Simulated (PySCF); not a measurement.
Gas-phase reaction: 3 BCl2NH2 = H2BNH2 + 2 HCl + 2 BCl2 + N2

Energies from PySCF (xtb for GFN2), thermal terms from the rigid-rotor harmonic-oscillator model, ideal gas at 1 bar. † marks an energy on the PBE0/def2-TZVP geometry and frequencies; other levels use their own. 6-31G* has spherical d functions here. Open shells (unrestricted): BCl2 (multiplicity 2); the rest are closed-shell singlets. GFN2 has no spin-polarisation term. BCl2NH2, H2BNH2: computed as isolated molecules; such fragments, hydroxides, amides, oligomers or adducts are transient or little studied in the gas. The harmonic model lacks anharmonicity and excited electronic states, which grow with temperature; levels with a mode under 35 cm⁻¹ are left out. Internal rotation in BCl2NH2 is treated as a harmonic vibration of one conformer, which makes the entropy rough.

ΔH° and ΔS° at 298 K: BLYP/def2-TZVP† 815 kJ, 452 J/K; GFN2-xTB 1007 kJ, 442 J/K; HF/6-31G* 772 kJ, 457 J/K; PBE/def2-SVP 945 kJ, 449 J/K.

Question: With the heat capacities included, give log10 K (1 bar) at 600, 1000, 1400, 1800, 2000 K from BLYP/def2-TZVP†, GFN2-xTB, HF/6-31G*, PBE/def2-SVP.

Answer: 
```tsv
T (K)	BLYP/def2-TZVP†	GFN2-xTB	HF/6-31G*	PBE/def2-SVP
600	-47.4	-64.6	-43.3	-58.9
1000	-19.2	-29.8	-16.5	-26.2
1400	-7.3	-15.1	-5.2	-12.3
1800	-0.7	-7.0	1.0	-4.7
2000	1.5	-4.2	3.1	-2.1
```
